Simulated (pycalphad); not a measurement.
# Effect of Mn content in Fe-Mn

CALPHAD calculation (pycalphad, COST 507 light-alloy database (1999)), 1 atm. These are 1990s assessments: newer ones move some temperatures and phases. Phase fractions are per mole of atoms. Diffusion is slow at the low end, where real alloys seldom reach equilibrium.

```json
[
 {"alloy": "Fe-0.1082Mn (wt.%)", "liquidus (K)": "1810", "first solid": "bcc", "solidus (K)": "1810", "phases at 850 K": "bcc 1.00"},
 {"alloy": "Fe-0.3247Mn (wt.%)", "liquidus (K)": "1809", "first solid": "bcc", "solidus (K)": "1809", "phases at 850 K": "bcc 1.00"},
 {"alloy": "Fe-0.4329Mn (wt.%)", "liquidus (K)": "1809", "first solid": "bcc", "solidus (K)": "1808", "phases at 850 K": "bcc 1.00"},
 {"alloy": "Fe-0.6494Mn (wt.%)", "liquidus (K)": "1808", "first solid": "bcc", "solidus (K)": "1807", "phases at 850 K": "bcc 1.00"},
 {"alloy": "Fe-1.732Mn (wt.%)", "liquidus (K)": "1802", "first solid": "bcc", "solidus (K)": "1799", "phases at 850 K": "bcc 1.00"}
]
```
